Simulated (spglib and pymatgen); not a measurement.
```cif
data_O16Pr4Sb4
_chemical_formula_sum 'Pr4 Sb4 O16'
_space_group_name_H-M_alt 'P21/c'
_space_group_IT_number 14
_space_group_name_Hall '-P 2ybc'
_cell_length_a 5.34936
_cell_length_b 5.06170
_cell_length_c 13.43223
_cell_angle_alpha 90.000
_cell_angle_beta 108.549
_cell_angle_gamma 90.000
loop_
_atom_site_label
_atom_site_type_symbol
_atom_site_symmetry_multiplicity
_atom_site_Wyckoff_symbol
_atom_site_fract_x
_atom_site_fract_y
_atom_site_fract_z
_atom_site_occupancy
Pr1 Pr 4 e 0.65228 0.31206 0.16323 1
Sb1 Sb 4 e 0.08394 0.75206 0.07027 1
O1 O 4 e 0.24601 0.43576 0.02440 1
O2 O 4 e 0.01507 0.59956 0.19037 1
O3 O 4 e 0.86520 0.07354 0.05796 1
O4 O 4 e 0.57928 0.37522 0.33360 1
```

Task: Which lines does a powder of this crystal give with Mo Kα radiation (λ = 0.71073 Å)?

Result: Simulated powder pattern, Mo Kα, λ = 0.71073 Å (kinematic, ideal powder, no thermal factors, no anomalous dispersion; the 30 strongest lines at most, above 1 %, up to 2θ = 45°):

```
2θ (°)  I/Imax (%)             hkl
------  ----------  --------------
8.53            12        (-1 0 2)
11.11          9.0        (-1 1 1)
11.39          100           (110)
11.74           77        (-1 1 2)
11.77           38           (102)
12.78           40        (-1 0 4)
12.82           11           (004)
14.28           30           (112)
15.13           22        (-1 1 4)
15.15           62           (014)
15.32           33        (-2 0 2)
16.14           26           (020)
16.46          9.1           (021)
18.37          9.0        (-1 0 6)
19.17           10           (202)
20.03           11           (122)
20.65           14        (-1 2 4)
20.82           37           (212)
22.33           32        (-2 2 2)
22.38           39        (-2 1 6)
23.19           14           (106)
24.43           12        (-3 1 2)
24.44          8.9        (-1 0 8)
25.61           12           (310)
25.80           14  (-3 0 6)+(008)
27.07           15     (018)+(302)
27.58           13           (034)
28.39          9.7           (126)
30.12          8.6           (216)
30.58           10  (-3 2 6)+(028)
```

Coordinates from mp-1205344 of the Materials Project (computed, not measured). (spglib and pymatgen; tolerance 0.01 Å.)
